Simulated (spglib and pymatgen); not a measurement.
# TmGa₂Ni₃: one structure

This cell was written in a non-standard basis with a shifted origin.

```
CELL_PARAMETERS angstrom
     -4.44165     7.69315     0.00000
      0.00000     0.00000     3.88581
      4.44165     7.69315     0.00000
ATOMIC_POSITIONS crystal
  Ga 0.88784 0.56006 0.96770
  Ga 0.20482 0.56006 0.33374
  Ga 0.52180 0.56006 0.33374
  Ga 0.52180 0.56006 0.65072
  Ga 0.20482 0.56006 0.96770
  Ga 0.88784 0.56006 0.65072
  Ni 0.02393 0.06006 0.46983
  Ni 0.20482 0.06006 0.15072
  Ni 0.56660 0.06006 0.46983
  Ni 0.38571 0.06006 0.83161
  Ni 0.70482 0.06006 0.65072
  Ni 0.38571 0.06006 0.28894
  Ni 0.84304 0.06006 0.83161
  Ni 0.02393 0.06006 0.01250
  Ni 0.70482 0.06006 0.15072
  Tm 0.20482 0.06006 0.65072
  Tm 0.53815 0.56006 0.98405
  Tm 0.87149 0.56006 0.31739
```

Q: What is the symmetry of this crystal? Give space group, standard cell and sites.

A: Hexagonal, point group 6/mmm, Pearson symbol hP18; the primitive cell holds 18 atoms. Sites, in one of the equivalent choices of origin:

Space group P6/mmm (No. 191); a = b = 8.883 Å, c = 3.886 Å, α = β = 90.00°, γ = 120.00°

```tsv
atom	site	symmetry	x	y	z
Tm	1a	6/mmm	0.0000	0.0000	0.0000
Tm	2d	-6m2	0.3333	0.6667	0.5000
Ga	6k	m2m	0.3170	0.3170	0.5000
Ni	3f	mmm	0.0000	0.5000	0.0000
Ni	6l	mm2	0.1809	0.3618	0.0000
```

The structure is the DFT-relaxed one (GGA, GGA+U or r2SCAN) of Materials Project entry mp-1106118. By spglib and pymatgen, symprec 0.01 Å.
